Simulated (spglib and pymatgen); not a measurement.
Space group I4/mmm (No. 139); a = b = 7.8101 Å, c = 11.4612 Å, α = β = γ = 90.00°

```
atom  site  symmetry       x       y       z
----  ----  --------  ------  ------  ------
Cs      4d      -4m2  0.0000  0.5000  0.2500
Au      2a     4/mmm  0.0000  0.0000  0.0000
Au      2b     4/mmm  0.0000  0.0000  0.5000
Br      4e       4mm  0.0000  0.0000  0.2869
Br      8h      m.2m  0.2254  0.2254  0.0000
```

Task: List all atoms of the conventional cell.

Result: 20 atoms, in fractional coordinates:

```tsv
atom	x	y	z
Cs	0.0000	0.5000	0.2500
Cs	0.0000	0.5000	0.7500
Cs	0.5000	0.0000	0.2500
Cs	0.5000	0.0000	0.7500
Au	0.0000	0.0000	0.0000
Au	0.5000	0.5000	0.5000
Au	0.0000	0.0000	0.5000
Au	0.5000	0.5000	0.0000
Br	0.0000	0.0000	0.2869
Br	0.0000	0.0000	0.7131
Br	0.5000	0.5000	0.2131
Br	0.5000	0.5000	0.7869
Br	0.2254	0.2254	0.0000
Br	0.2254	0.7746	0.0000
Br	0.2746	0.2746	0.5000
Br	0.2746	0.7254	0.5000
Br	0.7254	0.2746	0.5000
Br	0.7254	0.7254	0.5000
Br	0.7746	0.2254	0.0000
Br	0.7746	0.7746	0.0000
```

Structure: Materials Project mp-569548, relaxed with DFT. Worked out with spglib and pymatgen to 0.01 Å.
